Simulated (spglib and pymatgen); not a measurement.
A powder of LaPRh is tetragonal.

Simulated powder pattern, Cu Kα, λ = 1.54184 Å (kinematic, ideal powder, no thermal factors, no anomalous dispersion; the 18 strongest lines at most, above 1 %, up to 2θ = 90°):

```
2θ (°)  I/Imax (%)
------  ----------
22.35          5.4
24.79          7.9
28.50           42
33.05          100
38.12           50
43.73           37
49.57           22
50.92          4.7
53.03           14
59.39           26
63.57           12
68.22           17
73.42           11
73.54           19
76.60          6.3
79.24          3.4
84.63          4.7
87.34          3.6
```

Q: Index the lines and give the lattice centring and cell parameters.

A: Centring I, a = 4.140 Å, b = 4.140 Å, c = 14.367 Å, α = 90.00°, β = 90.00°, γ = 90.00°. Lines: 22.35° (101), 24.79° (004), 28.50° (103), 33.05° (112), 38.12° (105), 43.73° (200), 49.57° (107), 50.92° (204), 53.03° (213), 59.39° (215), 63.57° (220), 68.22° (217), 73.42° (1 1 10), 73.54° (312), 76.60° (305), 79.24° (219), 84.63° (307), 87.34° (323). The structure behind the pattern has space group I4₁md (No. 109); the lines alone need not fix it.

Structure: Materials Project mp-1070925, relaxed with DFT. (spglib and pymatgen; tolerance 0.01 Å.)
